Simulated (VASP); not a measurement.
## A VASP study of InTe2Pb (revPBE + dDsC): structure first, properties next

What structure does InTe2Pb take at this level, and what are its properties? The steps: rough relaxation of the start cell, relaxing cell and atoms (revPBE + dDsC), density, ELF and potential (revPBE + dDsC), bands along the symmetry lines (revPBE + dDsC), total and projected DOS (revPBE + dDsC) and vibrations at Γ (revPBE + dDsC). The cell is invented: it takes the structure of a Materials Project entry for InSnTe2 (space group 166 there), with some of its atoms replaced by other elements, volume scaled by an estimate. It may not be a known or stable phase. The atoms of the start are displaced at random from the sites of a R-3m cell.

Main program and level: VASP 6.6.1; revPBE with dDsC; plane waves and PAW (Pb_d, Te, In_d); invented cell.

Report form: the programs' logs are mostly left out.

## Step 1: Starting point

Before any relaxation, the start is as follows. The structure is triclinic, space group P1 (No. 1). The conventional cell has a = 4.533 Å, b = 4.533 Å, c = 7.791 Å, α = 73.09°, β = 73.09°, γ = 60.00°. Nearest to Pb lie 6 Te at 3.18 to 3.24 Å. Te has 3 In at 3.18 to 3.19 Å and 3 Pb at 3.18 to 3.21 Å nearest. Te has 3 In at 3.17 to 3.18 Å and 3 Pb at 3.22 to 3.24 Å nearest. Nearest to In lie 6 Te at 3.17 to 3.19 Å. It derives from InSnTe2. it takes the structure of a Materials Project entry for InSnTe2 (space group 166 there), with some of its atoms replaced by other elements, volume scaled by an estimate. Farther neighbours and most contacts between anions are not listed.

## Step 2: Rough relaxation of the start cell

The start is only an estimate, so a cheap relaxation brings it near a minimum before any careful run. revPBE by itself binds more weakly than PBE and expands cells; dispersion terms fitted to it are the larger for that. A dispersion term adds the long-range attraction that semilocal functionals lack. dDsC damps the pair term by the density itself.

The input, INCAR:

```
SYSTEM = InTe2Pb
PREC = Normal
ENCUT = 400
EDIFF = 1E-05
NELM = 60
ISMEAR = 0
SIGMA = 0.05
LREAL = .FALSE.
ALGO = Fast
GGA = RE
IVDW = 4
NBANDS = 25
LORBIT = 11
LWAVE = .FALSE.
LCHARG = .FALSE.
KPAR = 2
IBRION = 2
NSW = 40
ISIF = 3
EDIFFG = -0.04
```

The input, POSCAR:

```
InTe2Pb
1.0
    2.2663470000      1.3084760000      7.3381560000
   -2.2663470000      1.3084760000      7.3381560000
    0.0000000000     -2.6169520000      7.3381560000
Pb Te In
1 2 1
Direct
    0.5025110000      0.5000060000      0.4954950000
    0.7489060000      0.7505130000      0.7488120000
    0.2530090000      0.2499650000      0.2523960000
    0.0018860000     -0.0007530000     -0.0003450000
```

The input, KPOINTS:

```
Automatic mesh
0
Gamma
4 4 4
0 0 0
```

The projector-augmented-wave data sets are Pb_d, Te and In_d (PBE family, release 64).

On the command line:

```console
> mpirun -np 2 vasp_std
```

The job ended after 6.4 min (2 MPI ranks of AMD EPYC 7R43, shared host; peak memory 0.58 GiB).

This run has no spin polarisation. Its electron count is odd, so without a moment it is a metal by construction. The k-mesh is coarse for a metal. This relaxation is a rough one on cheap settings, only to bring the start near its minimum. The PAW data sets were made with PBE, which is usual practice but a small mismatch for other functionals.

Step by step:

| step | energy less that of the first step (eV) | largest force (eV/Å) | pressure (GPa) | volume (Å³) |
| --- | --- | --- | --- | --- |
| 1 | 0.0000 | 0.2637 | -1.81 | 130.57 |
| 2 | 0.0444 | 0.2907 | 0.96 | 123.72 |
| 3 | 0.0260 | 0.2860 | 0.49 | 125.14 |
| 4 | 0.0227 | 0.2867 | 0.17 | 125.45 |
| 5 | 0.0246 | 0.2830 | 0.24 | 125.27 |
| 6 | 0.0105 | 0.2078 | 0.15 | 125.36 |
| 7 | -0.0026 | 0.0268 | -0.09 | 125.53 |

| cell as run | before | after | change |
| --- | --- | --- | --- |
| a (Å) | 7.791 | 7.926 | +1.7 % |
| b (Å) | 7.791 | 7.931 | +1.8 % |
| c (Å) | 7.791 | 7.928 | +1.8 % |
| α (°) | 33.82 | 32.17 | -4.9 % |
| β (°) | 33.82 | 32.16 | -4.9 % |
| γ (°) | 33.82 | 32.17 | -4.9 % |
| volume (Å³/atom) | 32.64 | 31.38 | -3.9 % |

The atoms that moved most (Å, as changes of fractional coordinates times the final cell):

| atom | dx | dy | dz | length |
| --- | --- | --- | --- | --- |
| Te2 | 0.006 | 0.001 | -0.063 | 0.063 |
| Te3 | -0.003 | 0.005 | 0.052 | 0.052 |
| Pb1 | -0.002 | -0.007 | 0.018 | 0.019 |
| In4 | -0.001 | 0.001 | -0.006 | 0.007 |

Final coordinates:

```xyz
4
Lattice="2.1924 1.2675 7.5106 -2.2006 1.2696 7.5128 -0.0023 -2.5355 7.5114" Properties=species:S:1:pos:R:3 pbc="T T T"
Pb   -0.0013    0.0084   11.2703
Te   -0.0059    0.0048   16.8248
Te    0.0010    0.0027    5.7257
In    0.0048    0.0034   -0.0005
```

This step gave:

```yaml
electrons: 39
bands: 25
irreducible_k_points: 36
symmetry_operations: 1
free_energy_toten: -14.49 eV
energy_at_zero_smearing: -14.49 eV
fermi_energy: 6.475 eV
pressure: -0.08972 GPa
metallic: yes
scf_cycles_over_all_ionic_steps: 64
```

It ends with a largest force of 0.027 eV/Å and a pressure of -0.09 GPa.

## Step 3: Relaxing cell and atoms (revPBE + dDsC)

Properties are meant for the cell that this level of theory prefers, so cell and atoms are relaxed first (ISIF = 3) until forces and stress are small; EDIFFG sets the threshold.

The input, INCAR:

```
SYSTEM = InTe2Pb
PREC = Accurate
ENCUT = 400
EDIFF = 1E-06
NELM = 100
ISMEAR = 0
SIGMA = 0.05
LREAL = .FALSE.
ALGO = Normal
GGA = RE
IVDW = 4
NBANDS = 25
LORBIT = 11
LWAVE = .FALSE.
LCHARG = .FALSE.
KPAR = 2
IBRION = 2
NSW = 60
ISIF = 3
EDIFFG = -0.01
```

The input, POSCAR:

```
InTe2Pb
1.0
    3.8027848300     -2.1972102500      0.0000000000
    3.8027848300      2.1972102500      0.0000000000
   -2.5294123000      0.0000000000      7.5116308000
Pb Te In
1 2 1
Direct
    0.4997816110      0.4997816110      0.4996186320
    0.2528107960      0.2528107960      0.7601623370
    0.7454468450      0.7454468450      0.2377486990
    0.9997526650      0.9997526650      0.0000693320
```

The input, KPOINTS:

```
Automatic mesh
0
Gamma
6 6 3
0 0 0
```

The cell reached was symmetrised within 0.01 Å before this step, which raises the operations from 1 to 2, which the run then keeps.

On the command line:

```console
> mpirun -np 2 vasp_std
```

Run time: 5.8 min. Hardware: 2 MPI ranks; peak memory 0.47 GiB; 12 min of CPU time.

The run keeps the 2 symmetry operations of its start, so it cannot find a distortion of lower symmetry.

The steps of the relaxation:

| step | energy less that of the first step (eV) | largest force (eV/Å) | pressure (GPa) | volume (Å³) |
| --- | --- | --- | --- | --- |
| 1 | 0.0000 | 0.0592 | 0.06 | 125.53 |
| 2 | -0.0042 | 0.0511 | 0.00 | 125.72 |
| 3 | -0.0044 | 0.0507 | -0.01 | 125.73 |
| 4 | -0.0049 | 0.0498 | -0.03 | 125.76 |
| 5 | -0.0057 | 0.0482 | -0.03 | 125.80 |
| 6 | -0.0071 | 0.0454 | -0.06 | 125.90 |
| 7 | -0.0074 | 0.0447 | -0.07 | 125.92 |
| 8 | -0.0057 | 0.0269 | 0.02 | 125.72 |
| 9 | -0.0043 | 0.0164 | 0.07 | 125.58 |
| 10 | -0.0037 | 0.0157 | 0.09 | 125.56 |
| 11 | -0.0079 | 0.0126 | -0.03 | 125.92 |
| 12 | -0.0079 | 0.0131 | -0.03 | 125.92 |
| 13 | -0.0070 | 0.0131 | -0.01 | 125.84 |
| 14 | -0.0068 | 0.0133 | 0.00 | 125.81 |
| 15 | -0.0073 | 0.0087 | -0.01 | 125.83 |

| cell as run | before | after | change |
| --- | --- | --- | --- |
| a (Å) | 4.392 | 4.417 | +0.6 % |
| b (Å) | 4.392 | 4.417 | +0.6 % |
| c (Å) | 7.926 | 7.885 | -0.5 % |
| α (°) | 106.04 | 106.62 | +0.6 % |
| β (°) | 106.04 | 106.62 | +0.6 % |
| γ (°) | 60.04 | 60.09 | +0.1 % |
| volume (Å³/atom) | 31.38 | 31.46 | +0.2 % |

The atoms that moved most (Å, as changes of fractional coordinates times the final cell):

| atom | dx | dy | dz | length |
| --- | --- | --- | --- | --- |
| Te2 | 0.013 | 0.000 | 0.005 | 0.014 |
| Te3 | -0.011 | 0.000 | -0.001 | 0.011 |

Final coordinates:

```xyz
4
Lattice="3.8231 -2.2111 -0.0160 3.8231 2.2111 -0.0160 -2.5749 0.0000 7.4532" Properties=species:S:1:pos:R:3 pbc="T T T"
Pb    2.5334    0.0000    3.7071
Te   -0.0114    0.0000    5.6628
Te    5.0771    0.0000    1.7475
In    7.6436    0.0000   -0.0356
```

This step gave:

- irreducible k-points: 34
- symmetry operations: 2
- free energy (TOTEN): -14.39 eV
- energy at zero smearing: -14.39 eV
- Fermi energy: 6.547 eV
- pressure: -0.01332 GPa
- SCF cycles over all ionic steps: 81

It ends with a largest force of 0.009 eV/Å and a pressure of -0.01 GPa.

## Step 4: Density, ELF and potential (revPBE + dDsC)

A single point on the relaxed cell gives a clean self-consistent state, with density, ELF and potential written out.

INCAR, as its differences from that of step 3:

```diff
@@ -14,7 +14,5 @@
 LWAVE = .FALSE.
-LCHARG = .FALSE.
-KPAR = 2
-IBRION = 2
-NSW = 60
-ISIF = 3
-EDIFFG = -0.01
+LCHARG = .TRUE.
+ISIF = 2
+LELF = .TRUE.
+LVHAR = .TRUE.
```

The input, POSCAR:

```
InTe2Pb
1.0
    3.8231721500     -2.2111303400      0.0000000000
    3.8231721500      2.2111303400      0.0000000000
   -2.6061319600      0.0000000000      7.4423285400
Pb Te In
1 2 1
Direct
    0.5000000000      0.5000000000      0.5000000000
    0.2551974620      0.2551974620      0.7613455080
    0.7448025380      0.7448025380      0.2386544920
    0.0000000000      0.0000000000      0.0000000000
```

KPOINTS is that of step 3.

The cell reached was symmetrised within 0.01 Å before this step, which raises the operations from 2 to 4, which the run then keeps.

On the command line:

```console
> mpirun -np 2 vasp_std
```

Run time: 72 s. Hardware: 2 MPI ranks; peak memory 0.33 GiB.

This step gave:

```yaml
scf_cycles: 14
bands: 26
symmetry_operations: 4
fermi_energy: 6.545 eV
pressure: 0.002728 GPa
```

Valence electrons inside each PAW sphere by angular momentum. Sphere charges, by row:

| atom | s (e) | p (e) | d (e) | tot (e) |
| --- | --- | --- | --- | --- |
| Pb1 | 1.451 | 0.623 | 9.832 | 11.9 |
| Te2 | 1.376 | 1.989 | 0.027 | 3.392 |
| Te3 | 1.376 | 1.989 | 0.027 | 3.392 |
| In4 | 0.958 | 0.437 | 9.873 | 11.27 |

Electrostatic potential energy in the ac plane at fractional y = 0.000, with atoms of In within 0.2 Å of it. With pseudopotentials it is smooth inside the atoms' cores, unlike the true potential.

Values in eV, 24 rows by 14 columns, each cell a mean:
```
-68 -64 -38  -7   0   2   3   3   2   0  -5 -33 -64 -68
-58 -40 -15  -2   1   2   2   2   2   0  -4 -25 -51 -62
-23 -10  -2   0   1   1   0   1   1   0  -2 -10 -23 -30
 -2  -1   0   0  -2  -3  -3  -2   0   0   0  -1  -3  -3
  1   1   1  -2  -5  -9  -9  -5  -2   1   1   1   1   1
  2   2  -1  -5 -12 -19 -14  -6  -2   1   2   2   2   2
  3   1  -2  -6 -14 -18 -11  -5   0   2   3   3   3   3
  3   1  -1  -5  -8  -9  -5  -2   1   3   3   3   3   3
  3   2   0  -2  -3  -3  -1   1   2   3   3   3   3   3
  3   2   1   0   0   0   1   2   3   3   3   3   3   3
  3   2   2   2   2   2   2   3   3   3   3   3   3   3
  3   3   2   2   2   3   3   3   3   3   2   2   3   3
  3   3   3   3   3   3   3   3   2   2   2   2   2   3
  3   3   3   3   3   3   3   2   2   1   1   1   2   2
  3   3   3   3   3   3   2   1  -1  -2  -2   0   1   2
  3   3   3   3   3   2   1  -2  -5  -6  -5  -3   0   2
  3   3   3   3   3   2  -1  -5 -12 -15 -10  -4   0   2
  3   3   3   3   2   1  -3  -8 -18 -19 -11  -3   0   2
  2   1   2   2   2   0  -3  -7 -13 -11  -6  -2   1   2
 -1  -2  -1   0   1   0  -2  -4  -5  -4  -2   0   1   0
-12 -14  -9  -2  -1   0   0  -1  -1   0   0   0  -1  -5
-52 -50 -34 -10  -2   1   2   2   2   1   0  -2 -14 -35
-68 -67 -52 -17  -2   1   2   3   2   1  -1 -12 -41 -63
-68 -68 -55 -16  -2   1   3   3   2   1  -3 -26 -60 -68
```
Columns run along a (4.4 Å; values clipped at the 3rd and 97th percentile), rows up along c (7.9 Å). Atoms in or near the plane, at fractional coordinates: In at (0.00, 0.00).

Valence density in the ac plane at fractional y = 0.000, with atoms of In within 0.2 Å of it. It is the smooth field of the valence electrons, not physical close to the nuclei.

Ten steps, logarithmic in the rise over the least value, from '_' (0 e/Å³) to '@' (11 e/Å³), each cell a mean:
```
@@%%++::..________..::++##@@
##++--::............::==**##
==--::..............::--====
......::::::::::::......::::
......::::----::::..........
__..::::--------::..________
__..::--------::::..________
__..::::----::::..__________
__..::::::::::....__________
__......::......____________
____........________________
____________________________
____________________..______
________________..........__
____________....::::::::....
____________..::::----::....
__________..::::------::::..
________....::--------::....
________....::------::::....
..........::::::::::::::....
----::::....::::::::....::::
****++--::............::--++
@@%%**--::..______....--**%%
@@@@**--..________..::==##@@
```
Columns run along a (4.4 Å), rows up along c (7.9 Å). Atoms in or near the plane, at fractional coordinates: In at (0.00, 0.00).

ELF in the ac plane at fractional y = 0.000, with atoms of In within 0.2 Å of it. It is the smooth field of the valence electrons, not physical close to the nuclei.

Values, 24 rows by 14 columns, each cell a mean:
```
0.03 0.11 0.29 0.27 0.22 0.16 0.13 0.13 0.16 0.21 0.26 0.31 0.12 0.03
0.16 0.27 0.30 0.25 0.28 0.31 0.33 0.33 0.30 0.27 0.26 0.33 0.22 0.13
0.31 0.28 0.25 0.35 0.48 0.59 0.62 0.59 0.49 0.35 0.26 0.29 0.32 0.31
0.22 0.25 0.38 0.59 0.73 0.78 0.78 0.76 0.66 0.47 0.30 0.22 0.23 0.24
0.21 0.34 0.57 0.75 0.81 0.83 0.83 0.81 0.73 0.53 0.31 0.19 0.17 0.17
0.22 0.47 0.70 0.81 0.84 0.84 0.84 0.82 0.74 0.53 0.28 0.12 0.09 0.10
0.30 0.57 0.75 0.83 0.85 0.85 0.84 0.80 0.70 0.46 0.20 0.06 0.05 0.09
0.33 0.58 0.74 0.81 0.83 0.83 0.81 0.74 0.59 0.34 0.13 0.04 0.04 0.10
0.29 0.50 0.66 0.74 0.77 0.76 0.71 0.59 0.39 0.18 0.07 0.03 0.04 0.10
0.18 0.33 0.47 0.55 0.57 0.54 0.45 0.32 0.16 0.07 0.04 0.03 0.04 0.08
0.11 0.18 0.26 0.32 0.32 0.29 0.21 0.13 0.08 0.06 0.05 0.05 0.05 0.06
0.07 0.09 0.13 0.15 0.15 0.12 0.09 0.07 0.07 0.09 0.10 0.10 0.08 0.07
0.07 0.06 0.06 0.07 0.06 0.06 0.07 0.11 0.17 0.23 0.25 0.23 0.18 0.12
0.11 0.06 0.04 0.04 0.05 0.08 0.16 0.28 0.39 0.46 0.47 0.44 0.34 0.22
0.16 0.07 0.03 0.03 0.07 0.17 0.36 0.53 0.65 0.70 0.70 0.65 0.54 0.37
0.21 0.07 0.03 0.05 0.15 0.38 0.61 0.74 0.80 0.82 0.81 0.77 0.67 0.49
0.20 0.07 0.04 0.09 0.25 0.53 0.73 0.81 0.84 0.85 0.84 0.80 0.70 0.50
0.16 0.08 0.07 0.14 0.34 0.62 0.77 0.83 0.85 0.85 0.84 0.80 0.67 0.42
0.16 0.14 0.14 0.21 0.38 0.63 0.78 0.83 0.84 0.84 0.82 0.74 0.54 0.30
0.21 0.21 0.21 0.24 0.37 0.58 0.74 0.79 0.81 0.80 0.74 0.58 0.38 0.24
0.30 0.30 0.28 0.24 0.31 0.47 0.63 0.70 0.72 0.67 0.55 0.37 0.26 0.26
0.22 0.23 0.31 0.30 0.26 0.32 0.39 0.44 0.44 0.38 0.31 0.25 0.30 0.30
0.05 0.07 0.22 0.32 0.24 0.22 0.19 0.18 0.19 0.21 0.23 0.29 0.26 0.11
0.17 0.04 0.20 0.31 0.23 0.16 0.10 0.08 0.11 0.18 0.24 0.31 0.15 0.03
```
Columns run along a (4.4 Å), rows up along c (7.9 Å). Atoms in or near the plane, at fractional coordinates: In at (0.00, 0.00).

The pressure is 0.00 GPa and the largest force 0.007 eV/Å.

## Step 5: Bands along the symmetry lines (revPBE + dDsC)

Levels along the symmetry lines show where the bands peak and cross; KPOINTS_OPT computes them in the converged potential.

The input, INCAR:

```
SYSTEM = InTe2Pb
PREC = Accurate
ENCUT = 400
EDIFF = 1E-06
NELM = 100
ISMEAR = 0
SIGMA = 0.05
LREAL = .FALSE.
ALGO = Normal
GGA = RE
IVDW = 4
NBANDS = 33
LORBIT = 11
LWAVE = .FALSE.
LCHARG = .FALSE.
KPAR = 2
```

POSCAR is that of step 4.

KPOINTS is that of step 4.

The input, KPOINTS_OPT:

```
Line mode
16
Line-mode
Reciprocal
  0.00000000   0.00000000   0.00000000 GAMMA
 -0.50000000  -0.50000000   0.00000000 Y

 -0.50000000  -0.50000000   0.00000000 Y
 -0.52863213  -0.52863213   0.17868387 F

 -0.52863213  -0.52863213   0.17868387 F
 -0.50000000  -0.50000000   0.50000000 L

 -0.50000000  -0.50000000   0.50000000 L
 -0.68620910  -0.31379090   0.50000000 I

 -0.31379090   0.31379090   0.50000000 I1
  0.00000000   0.00000000   0.50000000 Z

  0.00000000   0.00000000   0.50000000 Z
 -0.47136787  -0.47136787   0.82131613 F1

 -0.50000000  -0.50000000   0.00000000 Y
 -0.65612385  -0.34387615   0.00000000 X1

 -0.34387615   0.34387615   0.00000000 X
  0.00000000   0.00000000   0.00000000 GAMMA

  0.00000000   0.00000000   0.00000000 GAMMA
 -0.50000000   0.00000000   0.00000000 N

 -0.50000000   0.00000000   0.50000000 M
  0.00000000   0.00000000   0.00000000 GAMMA
```

On the command line:

```console
> mpirun -np 2 vasp_std
```

Run time: 3.8 min. Hardware: 2 MPI ranks; peak memory 0.56 GiB.

Spin-orbit coupling is off here; with elements this heavy it splits and shifts levels by tenths of an eV or more.

Numbers from this step:

```yaml
bands: 33
pressure: 0.003794 GPa
```

Electronic bands along the path, in eV, zero at the Fermi level; # counts the bands kept:

| point | #4 | #5 | #6 | #7 | #8 | #9 | #10 | #11 |
| --- | --- | --- | --- | --- | --- | --- | --- | --- |
| Γ | -1.60 | -1.53 | -1.21 | -1.21 | 1.02 | 1.19 | 1.54 | 1.56 |
| 0.47 of the way | -2.32 | -1.75 | -1.54 | -1.51 | -0.20 | 2.47 | 2.54 | 2.73 |
| Y | -3.27 | -3.10 | -1.41 | -1.30 | 0.67 | 0.92 | 1.33 | 1.40 |
| 0.53 of the way | -3.22 | -3.08 | -1.62 | -1.36 | 0.51 | 0.87 | 1.48 | 1.81 |
| F | -3.11 | -3.03 | -2.02 | -1.48 | 0.09 | 1.23 | 1.67 | 2.42 |
| 0.53 of the way | -2.95 | -2.79 | -2.44 | -1.99 | -0.83 | 2.26 | 2.48 | 3.43 |
| L | -3.58 | -2.45 | -2.43 | -2.01 | -1.34 | 3.02 | 3.05 | 3.42 |
| 0.47 of the way | -3.66 | -3.42 | -3.24 | -0.88 | 0.04 | 1.76 | 1.76 | 4.08 |
| I | -4.05 | -2.85 | -2.81 | -1.61 | -0.69 | 2.28 | 2.61 | 3.64 |
| jump to I1 | -4.05 | -2.85 | -2.81 | -1.61 | -0.69 | 2.28 | 2.61 | 3.64 |
| 0.53 of the way | -2.92 | -2.03 | -2.03 | -1.41 | -0.41 | 2.51 | 2.73 | 3.42 |
| Z | -1.48 | -1.40 | -1.33 | -0.59 | 0.11 | 2.28 | 2.29 | 2.59 |
| 0.47 of the way | -2.52 | -2.44 | -1.70 | -1.13 | 0.64 | 1.53 | 1.81 | 3.21 |
| F1 | -3.11 | -3.03 | -2.02 | -1.48 | 0.09 | 1.23 | 1.67 | 2.42 |
| jump to Y | -3.27 | -3.10 | -1.41 | -1.30 | 0.67 | 0.92 | 1.33 | 1.40 |
| 0.47 of the way | -3.10 | -2.70 | -2.27 | -1.85 | -0.14 | 1.00 | 2.35 | 3.04 |
| X1 | -3.65 | -3.36 | -2.46 | -1.73 | -0.23 | 1.43 | 3.22 | 3.38 |
| jump to X | -3.65 | -3.36 | -2.46 | -1.73 | -0.23 | 1.43 | 3.22 | 3.38 |
| 0.47 of the way | -3.66 | -2.76 | -1.20 | -0.64 | 0.80 | 1.44 | 1.79 | 1.87 |
| Γ | -1.60 | -1.53 | -1.21 | -1.21 | 1.02 | 1.19 | 1.54 | 1.56 |
| 0.47 of the way | -2.03 | -1.95 | -1.91 | -1.20 | 0.14 | 1.75 | 2.59 | 2.87 |
| N | -3.54 | -2.43 | -2.40 | -2.04 | -1.35 | 3.01 | 3.08 | 3.45 |
| jump to M | -3.32 | -3.07 | -1.38 | -1.28 | 0.70 | 0.96 | 1.35 | 1.43 |
| 0.47 of the way | -2.47 | -2.00 | -1.58 | -1.44 | -0.06 | 2.27 | 2.34 | 2.47 |
| Γ | -1.60 | -1.53 | -1.21 | -1.21 | 1.02 | 1.19 | 1.54 | 1.56 |

Of the projections kept (Pb, Te, In), the largest for each band there; the rest of the weight can lie on other orbitals:

| point | #4 | #5 | #6 | #7 | #8 | #9 | #10 | #11 |
| --- | --- | --- | --- | --- | --- | --- | --- | --- |
| Γ | Te 0.83 | Te 0.84 | Te 0.94 | Te 0.94 | Te 0.42 | Te 0.46 | Pb 0.60 | Pb 0.59 |
| Y | Te 0.72 | Te 0.73 | Te 0.93 | Te 0.93 | Pb 0.38 | Te 0.45 | Pb 0.51 | Pb 0.56 |
| F | Te 0.69 | Te 0.73 | Te 0.82 | Te 0.89 | Te 0.38 | Te 0.51 | Pb 0.52 | Pb 0.34 |
| L | Te 0.63 | Te 0.74 | Te 0.80 | Te 0.65 | In 0.43 | Te 0.61 | Pb 0.59 | Te 0.64 |
| I | Te 0.67 | Te 0.73 | Te 0.67 | Te 0.70 | Te 0.43 | Te 0.42 | Te 0.37 | Te 0.54 |
| I1 | Te 0.67 | Te 0.73 | Te 0.67 | Te 0.70 | Te 0.43 | Te 0.42 | Te 0.37 | Te 0.54 |

There is no gap at this level.

[end of part 1 of 2]

[Lines on the potential files, build, host, timing and source positions are cut from VASP's logs without a mark.]

[Logs are printed without paths, hosts, clocks, repeated set-up lines and the standing remarks that a program may print on its own settings, such as how far it seeks lower states.]

[Hosts, paths, dates, database ids (printed as entryN), source tags and the programs' standing remarks are cut or masked in the printed files.]

[A measured line is paired with the nearest computed mode of its activity, which favours agreement.]

[In band tables of VASP the shares of atoms and orbitals are scaled to a sum of 1 inside the atoms' spheres.]
